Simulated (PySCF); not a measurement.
Gas-phase reaction: 3 AlO + 5 H = Al(OH)3 + 2 AlH

Method: PySCF energies plus ideal-gas RRHO corrections (1 bar). † marks an energy on the PBE0/def2-TZVP geometry and frequencies; other levels use their own. Open shells (unrestricted): AlO (multiplicity 2), H (multiplicity 2); the rest are closed-shell singlets. B3LYP is the form with VWN-RPA correlation. Al(OH)3: computed as isolated molecules; such fragments, hydroxides, amides, oligomers or adducts are transient or little studied in the gas. The harmonic model lacks anharmonicity and excited electronic states, which grow with temperature; levels with a mode under 35 cm⁻¹ are left out.

```tsv
level	ΔE electronic, kJ	ΔH°(298 K), kJ	ΔS°(298 K), J/K	ΔG°(2000 K), kJ
B3LYP/def2-TZVP†	-1837	-1747	-549	-598
BLYP/def2-TZVP†	-1730	-1641	-549	-491
M06-2X/def2-TZVP†	-1900	-1811	-549	-661
PBE/def2-SVP	-1728	-1643	-545	-503
PBE/def2-TZVP†	-1722	-1633	-549	-483
PBE0/def2-QZVP†	-1833	-1743	-549	-594
PBE0/def2-SVP†	-1843	-1753	-549	-603
PBE0/def2-TZVP	-1824	-1734	-549	-584
r2SCAN/def2-TZVP†	-1784	-1694	-549	-544
LDA/def2-TZVP†	-1916	-1826	-549	-676
ωB97M-V/def2-TZVP†	-1901	-1811	-549	-661
```
ΔH° is lowest at LDA/def2-TZVP† and highest at PBE/def2-TZVP†. No reference value is set beside these.
